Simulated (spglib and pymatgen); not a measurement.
Space group P4₂/n, origin choice 1 (No. 86); a = b = 10.262 Å, c = 5.254 Å, α = β = γ = 90.00°

```json
[
 {"atom": "Ta", "site": "8g", "symmetry": "1", "x": "0.1494", "y": "0.0179", "z": "0.7802"},
 {"atom": "Ta", "site": "8g", "symmetry": "1", "x": "0.5990", "y": "0.0853", "z": "0.0337"},
 {"atom": "Ta", "site": "8g", "symmetry": "1", "x": "0.3123", "y": "0.2126", "z": "0.0154"},
 {"atom": "Ge", "site": "8g", "symmetry": "1", "x": "0.2036", "y": "0.0288", "z": "0.2838"}
]
```

### Question
Expand the sites to the full conventional cell.

### Answer
32 atoms, in fractional coordinates:

```
atom       x       y       z
----  ------  ------  ------
Ta    0.0179  0.8506  0.2198
Ta    0.1494  0.0179  0.7802
Ta    0.3506  0.4821  0.7198
Ta    0.4821  0.6494  0.2802
Ta    0.5179  0.3506  0.2802
Ta    0.6494  0.5179  0.7198
Ta    0.8506  0.9821  0.7802
Ta    0.9821  0.1494  0.2198
Ta    0.0853  0.4010  0.9663
Ta    0.0990  0.5853  0.4663
Ta    0.4010  0.9147  0.0337
Ta    0.4147  0.0990  0.5337
Ta    0.5853  0.9010  0.5337
Ta    0.5990  0.0853  0.0337
Ta    0.9010  0.4147  0.4663
Ta    0.9147  0.5990  0.9663
Ta    0.1877  0.2874  0.4846
Ta    0.2126  0.6877  0.9846
Ta    0.2874  0.8123  0.5154
Ta    0.3123  0.2126  0.0154
Ta    0.6877  0.7874  0.0154
Ta    0.7126  0.1877  0.5154
Ta    0.7874  0.3123  0.9846
Ta    0.8123  0.7126  0.4846
Ge    0.0288  0.7964  0.7162
Ge    0.2036  0.0288  0.2838
Ge    0.2964  0.4712  0.2162
Ge    0.4712  0.7036  0.7838
Ge    0.5288  0.2964  0.7838
Ge    0.7036  0.5288  0.2162
Ge    0.7964  0.9712  0.2838
Ge    0.9712  0.2036  0.7162
```

Structure: Materials Project mp-639805, relaxed with DFT. Worked out with spglib and pymatgen to 0.01 Å.
